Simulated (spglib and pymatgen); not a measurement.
Space group P6₃/mmc (No. 194); a = 4.5407 Å, b = 4.5407 Å, c = 16.9852 Å, α = 90.00°, β = 90.00°, γ = 120.00°

```csv
atom,site,symmetry,x,y,z
Pr,2b,-6m2,0.0000,0.0000,0.2500
Pr,2a,-3m.,0.0000,0.0000,0.0000
Zn,4f,3m.,0.3333,0.6667,0.1562
Sn,4f,3m.,0.6667,0.3333,0.1167
```

Problem. Expand the sites to the full conventional cell.

Solution. 12 atoms, in fractional coordinates:

| atom | x | y | z |
|---|---|---|---|
| Pr | 0.0000 | 0.0000 | 0.2500 |
| Pr | 0.0000 | 0.0000 | 0.7500 |
| Pr | 0.0000 | 0.0000 | 0.0000 |
| Pr | 0.0000 | 0.0000 | 0.5000 |
| Zn | 0.3333 | 0.6667 | 0.1562 |
| Zn | 0.3333 | 0.6667 | 0.3438 |
| Zn | 0.6667 | 0.3333 | 0.6562 |
| Zn | 0.6667 | 0.3333 | 0.8438 |
| Sn | 0.3333 | 0.6667 | 0.6167 |
| Sn | 0.3333 | 0.6667 | 0.8833 |
| Sn | 0.6667 | 0.3333 | 0.1167 |
| Sn | 0.6667 | 0.3333 | 0.3833 |

The structure is the DFT-relaxed one (GGA, GGA+U or r2SCAN) of Materials Project entry mp-22293. By spglib and pymatgen, symprec 0.01 Å.
